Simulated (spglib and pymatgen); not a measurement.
```cif
data_Br2O2Pr2
_chemical_formula_sum 'Pr2 Br2 O2'
_space_group_name_H-M_alt 'P4/nmm :1'
_space_group_IT_number 129
_space_group_name_Hall 'P 4ab 2ab -1ab'
_cell_length_a 4.09254
_cell_length_b 4.09254
_cell_length_c 7.64334
_cell_angle_alpha 90.000
_cell_angle_beta 90.000
_cell_angle_gamma 90.000
loop_
_space_group_symop_operation_xyz
  'x, y, z'
  '-y+1/2, x+1/2, z'
  '-x, -y, z'
  'y+1/2, -x+1/2, z'
  'x+1/2, -y+1/2, -z'
  '-y, -x, -z'
  '-x+1/2, y+1/2, -z'
  'y, x, -z'
  '-x+1/2, -y+1/2, -z'
  'y, -x, -z'
  'x+1/2, y+1/2, -z'
  '-y, x, -z'
  '-x, y, z'
  'y+1/2, x+1/2, z'
  'x, -y, z'
  '-y+1/2, -x+1/2, z'
loop_
_atom_site_label
_atom_site_type_symbol
_atom_site_symmetry_multiplicity
_atom_site_Wyckoff_symbol
_atom_site_fract_x
_atom_site_fract_y
_atom_site_fract_z
_atom_site_occupancy
Pr1 Pr 2 c 0.50000 0.00000 0.15595 1
Br1 Br 2 c 0.00000 0.50000 0.35691 1
O1 O 2 a 0.00000 0.00000 0.00000 1
```

What layers does a cut along (100) meet, and what is the surface unit cell?

Surface mesh 4.093 Å × 7.643 Å, angle 90.0°, area 31.28 Å². The stacking repeats (up to a lateral shift) every 4.093 Å. Layers (atoms within 0.1 Å grouped), per mesh:

```tsv
layer	height (Å)	atoms	gap to next (Å)
1	0.00	Br O Pr	2.05
2	2.05	Br O Pr	2.05
```

The structure is the DFT-relaxed one (GGA, GGA+U or r2SCAN) of Materials Project entry mp-975666. (spglib and pymatgen; tolerance 0.01 Å.)
